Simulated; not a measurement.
# A series of runs on IrPd3 (Pm-3n, 8 atoms in the cell)

```yaml
crystal:
  lattice:
    - [4.78954, 0.00000, 0.00000]
    - [0.00000, 4.78954, 0.00000]
    - [0.00000, 0.00000, 4.78954]
  atoms:
    - { symbol: Pd, position: [0.25000, 0.00000, 0.50000] }
    - { symbol: Pd, position: [0.75000, 0.00000, 0.50000] }
    - { symbol: Pd, position: [0.00000, 0.50000, 0.25000] }
    - { symbol: Pd, position: [0.00000, 0.50000, 0.75000] }
    - { symbol: Pd, position: [0.50000, 0.25000, 0.00000] }
    - { symbol: Pd, position: [0.50000, 0.75000, 0.00000] }
    - { symbol: Ir, position: [0.00000, 0.00000, 0.00000] }
    - { symbol: Ir, position: [0.50000, 0.50000, 0.50000] }
```

Base run A: revPBE, default PAW files made with PBE, self-consistent single point.

Its settings: basis.ecutwfc = 420 eV; kpoints.mp_grid.grid = 9 9 9; hamiltonian.xc = revpbe; hamiltonian.pseudopotentials = {kind: paw} (the program's default PAW files); scf.occupations.method = methfessel_paxton; scf.occupations.width = 0.2 eV.

The starting cell was generated: these elements placed on a structure prototype, without a prior relaxation; it need not be a known phase or ordering of this composition. Spin polarisation is off. In the base run, with a pressure of about 35 GPa the cell is away from its equilibrium volume at this level. The program's pressure includes its estimate of the finite-basis (Pulay) stress.

ΔF is the free energy per atom less that of run A. 

Run A gave: pressure (GPa) 35.45; iterations 6.

Runs:
- B: scf.mixing.preconditioner: default (the program chose Kerker) → none
- C: scf.mixing.preconditioner: default (the program chose Kerker) → kerker
- D: scf.mixing.preconditioner: default (the program chose Kerker) → kerker_dos
- E: scf.mixing.preconditioner: default (the program chose Kerker) → resta; scf.mixing.eps_inf: default → 10
- F: scf.mixing.preconditioner: default (the program chose Kerker) → ldos
- G: scf.mixing.preconditioner: default (the program chose Kerker) → local_kerker
- H: scf.mixing.preconditioner: default (the program chose Kerker) → kerker; scf.mixing.q_tf: default → 0.2
- I: scf.mixing.preconditioner: default (the program chose Kerker) → kerker; scf.mixing.q_tf: default → 0.5
- J: scf.mixing.preconditioner: default (the program chose Kerker) → kerker; scf.mixing.q_tf: default → 1.5

**Question.** Which runs reach the base run's state, and which is quickest in iterations?

**Answer.** Runs B, C, D, E, F, G, H, I, J gave the same state as A (within 1 meV/atom). The fewest iterations to that state were 6 (A); the most were 9.

| run | ΔF (meV/atom) | pressure (GPa) | iterations |
|---|---|---|---|
| A | 0.00 | 35.45 | 6 |
| B | 0.00 | 35.45 | 8 |
| C | 0.00 | 35.45 | 7 |
| D | 0.00 | 35.45 | 9 |
| E | 0.00 | 35.45 | 7 |
| F | 0.00 | 35.45 | 7 |
| G | 0.00 | 35.45 | 7 |
| H | 0.00 | 35.45 | 8 |
| I | 0.00 | 35.45 | 8 |
| J | 0.00 | 35.45 | 7 |

Keys are those of the program.
